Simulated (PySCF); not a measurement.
Gas-phase reaction: 2 SbCl5 + 3 I2 = 2 SbI3 + 5 Cl2, at 1400 K and a standard pressure of 1 bar. Level: r2SCAN/def2-TZVP†.

Method: PySCF energies plus ideal-gas RRHO corrections (1 bar). † marks an energy on the PBE0/def2-TZVP geometry and frequencies. All species are closed-shell singlets. I, Sb: scalar-relativistic def2 core potential, no spin-orbit coupling. The harmonic model lacks anharmonicity and excited electronic states, which grow with temperature; levels with a mode under 35 cm⁻¹ are left out. Soft modes under 120 cm⁻¹ make the harmonic entropy rough for SbCl5, SbI3.

| species | E (Ha) | H(1400 K) − E (kJ/mol) | S°(1400 K) (J/mol/K) |
|---|---|---|---|
| SbCl5 | -2541.39500 | 187.1 | 605.0 |
| I2 | -595.66400 | 52.4 | 317.5 |
| SbI3 | -1133.96054 | 116.5 | 527.7 |
| Cl2 | -920.32807 | 52.7 | 278.5 |
E: electronic energy; H − E holds the zero-point and thermal terms. 1 Ha = 2625.5 kJ/mol.

Work out ΔH°, ΔS°, ΔG° and log10 K from these numbers.

1. ΔE = 2×(-1133.96054) + 5×(-920.32807) − 2×(-2541.39500) − 3×(-595.66400) = 0.22057 Ha = 579.1 kJ.
2. Δ(H − E) = 2×(116.5) + 5×(52.7) − 2×(187.1) − 3×(52.4) = -34.9 kJ, so ΔH° = 544.2 kJ.
3. ΔS° = 2×(527.7) + 5×(278.5) − 2×(605.0) − 3×(317.5) = 285.4 J/K; the number of gas molecules changes by +2.
4. ΔG° = ΔH° − TΔS° = 544.2 − 1400×(285.4)/1000 = 144.6 kJ.
5. log10 K = −ΔG°/(RT ln 10) = -5.40, with RT ln 10 = 26.80 kJ/mol; at standard pressures the reactants are favoured.
6. A shift of 10 kJ in ΔE would move log10 K by 0.37 here.
7. Lowering the total pressure from 1 bar to 0.01 bar multiplies the mole-fraction quotient K_x = K (p/p°)^(−Δn) by 10^4, which pushes the balance towards the products.
For scale, ΔH°(298 K) is 572 kJ at this level, 562 kJ at ωB97M-V/def2-TZVP†, and runs from 348 to 608 kJ over the 17 levels computed.
